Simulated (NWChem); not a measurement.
System: CHAlFNO₂; SMILES [Al]([N]=C=O)([F])[OH]

```xyz
7

Al    -0.0014    -0.9227     0.0000
F     -1.4656    -1.6846     0.0000
N      0.0295     0.8384     0.0000
C     -0.0092     2.0390     0.0000
O     -0.0369     3.2053     0.0000
O      1.3825    -1.8763     0.0000
H      2.2921    -1.5774     0.0000
```
Atoms are numbered in this order, from 1.

Program: NWChem. All runs use the structure optimised with PBE0/def2-SVP. Total energies compare along this basis series because the functional is fixed.

```json
[
 {"level": "TPSS/pcseg-1", "basis functions": "93", "energy (Ha)": "-586.3495", "highest occupied level (eV)": "-7.65", "orbital gap (eV)": "6.09", "dipole (D)": "2.20"},
 {"level": "TPSS/aug-pcseg-1", "basis functions": "151", "energy (Ha)": "-586.3755", "highest occupied level (eV)": "-7.65", "orbital gap (eV)": "5.79", "dipole (D)": "2.03"},
 {"level": "TPSS/pcseg-2", "basis functions": "198", "energy (Ha)": "-586.5910", "highest occupied level (eV)": "-7.63", "orbital gap (eV)": "6.07", "dipole (D)": "2.10"},
 {"level": "TPSS/STO-3G", "basis functions": "35", "energy (Ha)": "-578.7030", "highest occupied level (eV)": "-2.75", "orbital gap (eV)": "6.38", "dipole (D)": "2.23"},
 {"level": "TPSS/def2-SVP", "basis functions": "93", "energy (Ha)": "-586.0824", "highest occupied level (eV)": "[?]", "orbital gap (eV)": "6.09", "dipole (D)": "2.18"}
]
```

Task: Complete the blanks.

Result: 
- TPSS/def2-SVP, highest occupied level (eV): -7.36
